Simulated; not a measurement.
A geometry relaxed with r2SCAN-D4/def2-TZVP, charge 0, multiplicity 1:

```xyz
6

Cl    -1.3957     1.4974    -0.2476
H      1.2894    -0.9893     0.1430
C     -0.5302     0.0309     0.0230
H      1.3782     0.8337    -0.2588
C      0.7917    -0.0462    -0.0344
Cl    -1.5334    -1.3266     0.3747
```

Question: Write the SMILES of this molecule.

Answer: `C=C(Cl)Cl`
